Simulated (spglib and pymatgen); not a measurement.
**AlSb2Te2BrCl4 in C2/c**

```cif
data_Al8Br8Cl32Sb16Te16
_chemical_formula_sum 'Al8 Sb16 Te16 Br8 Cl32'
_space_group_name_H-M_alt 'C2/c'
_space_group_IT_number 15
_space_group_name_Hall '-C 2yc'
_cell_length_a 21.59493
_cell_length_b 8.49850
_cell_length_c 13.65244
_cell_angle_alpha 90.000
_cell_angle_beta 98.546
_cell_angle_gamma 90.000
loop_
_atom_site_label
_atom_site_type_symbol
_atom_site_symmetry_multiplicity
_atom_site_Wyckoff_symbol
_atom_site_fract_x
_atom_site_fract_y
_atom_site_fract_z
_atom_site_occupancy
Al1 Al 8 f 0.26880 0.37570 0.32830 1
Sb1 Sb 8 f 0.06420 0.12190 0.10840 1
Sb2 Sb 8 f 0.05940 0.62810 0.10880 1
Te1 Te 8 f 0.07080 0.12660 0.45960 1
Te2 Te 8 f 0.42440 0.12360 0.03580 1
Br1 Br 4 e 0.00000 0.37520 0.25000 1
Br2 Br 4 e 0.00000 0.12490 0.75000 1
Cl1 Cl 8 f 0.29660 0.16280 0.41340 1
Cl2 Cl 8 f 0.20970 0.08210 0.07840 1
Cl3 Cl 8 f 0.32790 0.38310 0.21550 1
Cl4 Cl 8 f 0.16970 0.37030 0.27790 1
```

Q: Do the factor-group analysis of the Γ-point phonons.

A: Point group 2/m, 40 atoms in the primitive cell, 120 modes. Γ = 29Ag + 31Bg + 29Au + 31Bu. Acoustic: Au + 2Bu. IR active: 28Au + 29Bu. Raman active: 29Ag + 31Bg. Silent: none. (Labels as in phonopy's character tables, standard setting.)

Structure: Materials Project mp-1204489, relaxed with DFT. Worked out with spglib and pymatgen to 0.01 Å.
